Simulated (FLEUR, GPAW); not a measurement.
A FLEUR input for a self-consistent single point of MgGa2 (P6_3/mmc, 6 atoms in the cell) (DFT, LDA (Perdew-Zunger), all-electron FLAPW (FLEUR), scalar-relativistic valence):

Input of the input generator:

```
MgGa2 FLAPW
&input film=f /
8.2247508076 0.0000006072 0.0000000000
-4.1123759296 7.1228428356 0.0000000000
0.0000000000 0.0000000000 13.2495293742
1.0
1.0 1.0 1.0

6
12 0.0000000000 0.0000000000 0.7500000000
12 0.0000000000 0.0000000000 0.2500000000
31 0.6666666667 0.3333333333 0.5510200000
31 0.3333333333 0.6666666667 0.4489800000
31 0.3333333333 0.6666666667 0.0510200000
31 0.6666666667 0.3333333333 0.9489800000

&comp jspins=1 /
&exco xctyp='pz' /
&kpt div1=7 div2=7 div3=4 gamma=t /
&end /
```

```xml
<?xml version="1.0" encoding="UTF-8" standalone="no"?>
<fleurInput fleurInputVersion="0.39">
   <comment>
      MgGa2 FLAPW                                                                                         
   </comment>
   <calculationSetup>
      <cutoffs Kmax="4.4" Gmax="15.4" GmaxXC="15.4" numbands="0"/>
      <scfLoop itmax="80" minDistance="0.00001" maxIterBroyd="25" imix="Anderson" alpha="0.05" precondParam="0.0" spinf="2.0"/>
      <coreElectrons ctail="T" frcor="F" kcrel="0" coretail_lmax="0"/>
      <xcFunctional name="pz" relativisticCorrections="F"/>
      <magnetism jspins="1"/>
      <soc l_soc="F" theta="0.0" phi="0.0" spav="F"/>
      <expertModes spex="0" secvar="F"/>
      <geometryOptimization l_f="T" forcealpha="1.0" forcemix="BFGS" epsdisp="0.00001" epsforce="0.00001"/>
      <ldaU l_linMix="F" mixParam="0.05" spinf="1.0"/>
   </calculationSetup>
   <cell>
      <bzIntegration valenceElectrons="72.0" mode="hist" fermiSmearingEnergy="0.00367493">
         <kPointListSelection listName="default-1"/>
         <!-- k-points included here -->
         <xi:include xmlns:xi="http://www.w3.org/2001/XInclude" href="kpts.xml"> </xi:include>
      </bzIntegration>
      <!-- symmetry operations included here -->
      <xi:include xmlns:xi="http://www.w3.org/2001/XInclude" href="sym.xml"> </xi:include>
      <bulkLattice scale="1.0">
         <bravaisMatrix>
            <row-1>    8.2247508075999995     0.0000006072000000     0.0000000000000000</row-1>
            <row-2>   -4.1123759295999998     7.1228428356000002     0.0000000000000000</row-2>
            <row-3>    0.0000000000000000     0.0000000000000000    13.2495293741999998</row-3>
         </bravaisMatrix>
      </bulkLattice>
   </cell>
   <atomSpecies>
      <species name="Magnesium (Mg)" element="Mg" atomicNumber="12">
         <mtSphere radius="2.63" gridPoints="925" logIncrement="0.013"/>
         <atomicCutoffs lmax="10" lnonsphr="8"/>
         <electronConfig flipSpins="F">
            <coreConfig>(1s1/2)</coreConfig>
            <valenceConfig>(2s1/2) (2p1/2) (2p3/2) (3s1/2)</valenceConfig>
         </electronConfig>
         <energyParameters s="3" p="3" d="3" f="4"/>
         <lo type="SCLO" l="0" n="2" eDeriv="0"/>
         <lo type="SCLO" l="1" n="2" eDeriv="0"/>
      </species>
      <species name="Gallium (Ga)" element="Ga" atomicNumber="31">
         <mtSphere radius="2.26" gridPoints="797" logIncrement="0.016"/>
         <atomicCutoffs lmax="10" lnonsphr="8"/>
         <electronConfig flipSpins="F">
            <coreConfig>(1s1/2) (2s1/2) (2p1/2) (2p3/2) (3s1/2) (3p1/2) (3p3/2)</coreConfig>
            <valenceConfig>(4s1/2) (3d3/2) (3d5/2) (4p1/2) (4p3/2)</valenceConfig>
            <stateOccupation state="(4p1/2)" spinUp="0.1666666666667" spinDown="0.1666666666667"/>
            <stateOccupation state="(4p3/2)" spinUp="0.3333333333333" spinDown="0.3333333333333"/>
         </electronConfig>
         <energyParameters s="4" p="4" d="3" f="4"/>
         <lo type="HELO" l="2" n="4" eDeriv="0"/>
      </species>
   </atomSpecies>
   <atomGroups>
      <atomGroup species="Magnesium (Mg)">
         <relPos label="                   1">.0000000000 .0000000000 -1.000/4.000</relPos>
         <relPos label="                   2">.0000000000 .0000000000 1.000/4.000</relPos>
         <force calculate="T" relaxXYZ="TTT"/>
      </atomGroup>
      <atomGroup species="Gallium (Ga)">
         <relPos label="                   3">-1.000/3.000 1.000/3.000 -.4489800000</relPos>
         <relPos label="                   4">1.000/3.000 -1.000/3.000 .4489800000</relPos>
         <relPos label="                   5">1.000/3.000 -1.000/3.000 .0510200000</relPos>
         <relPos label="                   6">-1.000/3.000 1.000/3.000 -.0510200000</relPos>
         <force calculate="T" relaxXYZ="TTT"/>
      </atomGroup>
   </atomGroups>
   <output dos="F" band="F" slice="F">
      <checks vchk="F" cdinf="F"/>
      <bandDOS minEnergy="-.5*Htr" maxEnergy="0.5*Htr" sigma="0.015" storeEVData="T"/>
      <vacuumDOS vacdos="F" integ="F" star="F" nstars="0" locx1="0.0" locy1="0.0" locx2="0.0" locy2="0.0" nstm="0" tworkf="0.0"/>
      <unfoldingBand unfoldBand="F" supercellX="1" supercellY="1" supercellZ="1"/>
      <plotting iplot="0" polar="F">
         <plot TwoD="T" vec1="  1.0  0.0  0.0" vec2="  0.0  1.0  0.0" vec3="  0.0  0.0  1.0" zero="  0.0  0.0  0.0" file="plot"/>
      </plotting>
      <chargeDensitySlicing numkpt="0" minEigenval="0.0" maxEigenval="0.0" nnne="0" pallst="F"/>
      <specialOutput eonly="F"/>
      <magneticCircularDichroism mcd="F" energyLo="-10.0" energyUp="0.0"/>
   </output>
  <!-- We include the file relax.xml here to enable relaxations (see documentation) -->
  <xi:include xmlns:xi="http://www.w3.org/2001/XInclude" href="relax.xml"> <xi:fallback/> </xi:include>
</fleurInput>
```

Question: Write the same calculation as an input for GPAW.

Answer: This is the input that was run; spellings and numerical settings could be chosen otherwise.

```python
from ase import Atoms
from ase.units import GPa
from gpaw import GPAW, PW, FermiDirac

atoms = Atoms(['Mg', 'Mg', 'Ga', 'Ga', 'Ga', 'Ga'],
              cell=[[4.352351, 0.000000, 0.000000],
                    [-2.176176, 3.769246, 0.000000],
                    [0.000000, 0.000000, 7.011349]],
              scaled_positions=[[0.000000, 0.000000, 0.750000],
                                [0.000000, 0.000000, 0.250000],
                                [0.666667, 0.333333, 0.551020],
                                [0.333333, 0.666667, 0.448980],
                                [0.333333, 0.666667, 0.051020],
                                [0.666667, 0.333333, 0.948980]],
              pbc=True)

calc = GPAW(mode=PW(800),
            xc='LDA',
            kpts={'size': (7, 7, 4), 'gamma': True},
            occupations=FermiDirac(0.1),
            nbands=-14,
            symmetry={'symmorphic': False, 'tolerance': 0.0005},
            maxiter=100)

atoms.calc = calc

energy = atoms.get_potential_energy()
print('Energy (eV):', round(energy, 6))
forces = atoms.get_forces()
print('Forces (eV/Ang):')
print(forces.round(5))
stress = atoms.get_stress()
print('Stress (GPa, Voigt):', (stress / GPa).round(4))
```

Basis, cutoffs, solver keys and any potentials are the target program's own. This input uses DFT LDA (Perdew-Wang 92), plane waves, GPAW PAW datasets LDA (gpaw-data 1.0.1). LDA parametrisations can differ slightly between programs.

The starting cell comes from a database of computed structures (which also holds hypothetical and non-ambient phases and stackings), without a prior relaxation at this level. Its lattice was rescaled by a random factor within 2.5 % of one.
